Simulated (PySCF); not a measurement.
Gas-phase reaction: CH₂NH → N + C + 3 H

Method: PySCF energies plus ideal-gas RRHO corrections (1 bar). † marks an energy on the PBE0/def2-TZVP geometry and frequencies; other levels use their own. CCSD(T) freezes the core. 6-31G* has spherical d functions here. Open shells (unrestricted): N (multiplicity 4), C (multiplicity 3, electronic degeneracy 9), H (multiplicity 2); the rest are closed-shell singlets. Spin-orbit splitting is ignored; it lowers the true energy and changes the entropy of C. B3LYP is the form with VWN-RPA correlation. CH₂NH: computed as isolated molecules; such fragments, hydroxides, amides, oligomers or adducts are transient or little studied in the gas. CCSD(T) isn't extrapolated to the basis-set limit; its ΔH°(298 K) is 1646.1 kJ in def2-SVP and 1698.2 kJ in def2-TZVPP. The harmonic model lacks anharmonicity and excited electronic states, which grow with temperature; levels with a mode under 35 cm⁻¹ are left out.

ΔH° and ΔS° at 298 K: B3LYP/6-31G* 1744 kJ, 428 J/K; BLYP/def2-TZVP† 1770 kJ, 429 J/K; CCSD(T)/def2-SVP† 1646 kJ, 429 J/K; CCSD(T)/def2-TZVPP† 1698 kJ, 429 J/K.

**Question.** With the heat capacities included, give log10 K (1 bar) at 500, 800, 1000, 1200, 2000 K from B3LYP/6-31G*, BLYP/def2-TZVP†, CCSD(T)/def2-SVP†, CCSD(T)/def2-TZVPP†.

**Answer.** 
```json
[
 {"T (K)": "500", "B3LYP/6-31G*": "-159.5", "BLYP/def2-TZVP†": "-162.2", "CCSD(T)/def2-SVP†": "-149.2", "CCSD(T)/def2-TZVPP†": "-154.6"},
 {"T (K)": "800", "B3LYP/6-31G*": "-90.4", "BLYP/def2-TZVP†": "-92.1", "CCSD(T)/def2-SVP†": "-84.0", "CCSD(T)/def2-TZVPP†": "-87.4"},
 {"T (K)": "1000", "B3LYP/6-31G*": "-67.3", "BLYP/def2-TZVP†": "-68.6", "CCSD(T)/def2-SVP†": "-62.1", "CCSD(T)/def2-TZVPP†": "-64.9"},
 {"T (K)": "1200", "B3LYP/6-31G*": "-51.8", "BLYP/def2-TZVP†": "-52.9", "CCSD(T)/def2-SVP†": "-47.5", "CCSD(T)/def2-TZVPP†": "-49.8"},
 {"T (K)": "2000", "B3LYP/6-31G*": "-20.7", "BLYP/def2-TZVP†": "-21.4", "CCSD(T)/def2-SVP†": "-18.1", "CCSD(T)/def2-TZVPP†": "-19.5"}
]
```
